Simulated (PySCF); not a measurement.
Gas-phase reaction: SnH₂ + 4 HBr ⇌ SnBr₄ + 6 H

Method: PySCF energies plus ideal-gas RRHO corrections (1 bar). † marks an energy on the PBE0/def2-TZVP geometry and frequencies. MP2 freezes the core. Open shells (unrestricted): H (multiplicity 2); the rest are closed-shell singlets. Sn: scalar-relativistic def2 core potential, no spin-orbit coupling. Br: all electrons, no relativistic terms. SnH₂: computed as isolated molecules; such fragments, hydroxides, amides, oligomers or adducts are transient or little studied in the gas. MP2 isn't extrapolated to the basis-set limit.

M06-2X/def2-TZVP† gives ΔH°(298 K) = 812 kJ.

**Question.** What do LDA/def2-TZVP†, BLYP/def2-TZVP†, MP2/def2-TZVPP† give?

**Answer.** LDA/def2-TZVP†: 943 kJ; BLYP/def2-TZVP†: 941 kJ; MP2/def2-TZVPP†: 797 kJ. For scale, ΔH°(298 K) is 812 kJ at this level, 878 kJ at ωB97M-V/def2-TZVP†, and runs from 599 to 1211 kJ over the 17 levels computed.
